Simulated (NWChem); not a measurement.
# C$_{3}$H$_{6}$Se; SMILES [SeH]C1CC1

```xyz
10

Se    -0.0345    -1.0216    -0.0436
C      0.0472     0.7984     0.5765
C     -0.7800     1.8180    -0.1520
C      0.7142     1.8642    -0.2404
H      1.3901    -1.3190     0.1863
H      0.0983     0.8910     1.6650
H     -1.2987     2.5693     0.4497
H     -1.3311     1.4919    -1.0387
H      1.1780     1.5649    -1.1840
H      1.2476     2.6511     0.3010
```
Atoms are numbered in this order, from 1.

Computed with NWChem. Medium grid unless said otherwise, to which SCAN and Minnesota functionals are sensitive. Geometry: optimised at PBE0/def2-SVP.

**Question.** Order these by “dipole (D)”, lowest first: r2SCAN/def2-SVP; B3LYP/def2-SVP; LDA (Slater exchange, VWN5)/def2-SVP.

**Answer.** B3LYP/def2-SVP (1.29), LDA (Slater exchange, VWN5)/def2-SVP (1.36), r2SCAN/def2-SVP (1.43)
